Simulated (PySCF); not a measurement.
Gas-phase reaction: TiBr4 + 4 Cl = TiCl4 + 2 Br2

Computed with PySCF and rigid-rotor harmonic-oscillator thermochemistry at 1 bar. † marks an energy on the PBE0/def2-TZVP geometry and frequencies; other levels use their own. MP2 freezes the core. 6-31G* has spherical d functions here. Open shells (unrestricted): Cl (multiplicity 2, electronic degeneracy 6); the rest are closed-shell singlets. Spin-orbit splitting is ignored; it lowers the true energy and changes the entropy of Cl. B3LYP is the form with VWN-RPA correlation. Br: all electrons, no relativistic terms. MP2 isn't extrapolated to the basis-set limit; its ΔH°(298 K) is -501.0 kJ in def2-SVP and -601.3 kJ in def2-TZVPP. The harmonic model lacks anharmonicity and excited electronic states, which grow with temperature; levels with a mode under 35 cm⁻¹ are left out. Soft modes under 120 cm⁻¹ make the harmonic entropy rough for TiBr4, TiCl4.

```tsv
level	ΔE electronic, kJ	ΔH°(298 K), kJ	ΔS°(298 K), J/K	ΔG°(2500 K), kJ
B3LYP/6-31G*	-583	-582	-226	18
B3LYP/def2-TZVP†	-626	-625	-229	-18
HF/6-31G*	-262	-261	-228	345
HF/def2-TZVP†	-336	-336	-229	272
MP2/def2-TZVPP†	-602	-601	-229	6
ωB97M-V/def2-TZVP†	-666	-666	-229	-58
```
ΔH° is lowest at ωB97M-V/def2-TZVP† and highest at HF/6-31G*. No reference value is set beside these.
